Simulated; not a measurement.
CH4GeO, SMILES `[CH3][Ge][OH]` (lower singlet; C–Ge–O–H torsion 0°) (charge 0, multiplicity 1). This singlet lies 1.97 eV below the relaxed triplet at the level frozen-core CCSD(T)/cc-pVTZ // B3LYP-D3(BJ)/def2-TZVP.

Computed with B3LYP/cc-pVTZ // B3LYP-D3(BJ)/def2-TZVP run with an electronic-structure code.

Input for the program:
```yaml
crystal:
  periodic: [false, false, false]
  atoms:
    - { symbol: C, position_ang: [-0.880129, 0.03456, -0.307284] }
    - { symbol: Ge, position_ang: [0.552119, -1.368994, -0.0588] }
    - { symbol: O, position_ang: [1.979887, -0.267666, -0.141031] }
    - { symbol: H, position_ang: [-1.883925, -0.392358, -0.28909] }
    - { symbol: H, position_ang: [-0.806136, 0.784941, 0.486317] }
    - { symbol: H, position_ang: [-0.735906, 0.543776, -1.265634] }
    - { symbol: H, position_ang: [1.774084, 0.665737, -0.272495] }
basis:
  gaussian: { orbitals: cc-pVTZ }
hamiltonian:
  xc: b3lyp
```

Output:

```
Functional definition: B3LYP
985 factors; their error is unknown
mean field evaluation 1: about -59658.9853 eV, gradient 8.1e1 eV
mean field evaluation 2: about -59611.9531 eV, gradient 1.6e2 eV
mean field evaluation 4: about -59671.0439 eV, gradient 1.2e1 eV
mean field evaluation 8: about -59671.3702 eV, gradient 1.8e-1 eV
mean field evaluation 16: about -59671.5299 eV, gradient 7.9e-5 eV
mean field -59671.52988104 eV, -2192.8882763126 hartree, gradient 7.9e-5 eV, S^2 0.000000; 0 other end points of the search recorded, 0 dependent functions left out
reference -59671.53010244 eV, -2192.8882844489 hartree; 25, 25 occupied and 134, 134 virtual orbitals, 985 factors
Total energy: -59671.53010244 eV, -2192.8882844489 hartree
```
